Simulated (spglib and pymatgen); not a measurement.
The cell below is in an arbitrary setting: basis, origin, orientation and order of atoms are not standard.

```
Zr2Ni
1.0
    6.47100     0.00000     0.00000
    9.70650    -3.23550    -2.61994
    0.00000     6.47100     0.00000
Ni Zr
2 4
Direct
  0.23882   0.53533   0.71834
  0.73882   0.53533   0.21834
  0.82441   0.03533   0.13275
  0.65323   0.03533   0.63275
  0.32441   0.03533   0.30393
  0.15323   0.03533   0.80393
```

Problem. Determine the space group and list the independent atoms.

Solution. Tetragonal, point group 4/mmm, Pearson symbol tI12; the primitive cell holds 6 atoms. Sites, in one of the equivalent choices of origin:

Space group I4/mcm (No. 140); a = b = 6.4710 Å, c = 5.2399 Å, α = β = γ = 90.00°

```tsv
atom	site	symmetry	x	y	z
Zr	8h	m.2m	0.3356	0.1644	0.0000
Ni	4a	422	0.0000	0.0000	0.2500
```

Structure: Materials Project mp-328, relaxed with DFT. Analysis: spglib and pymatgen, 0.01 Å.
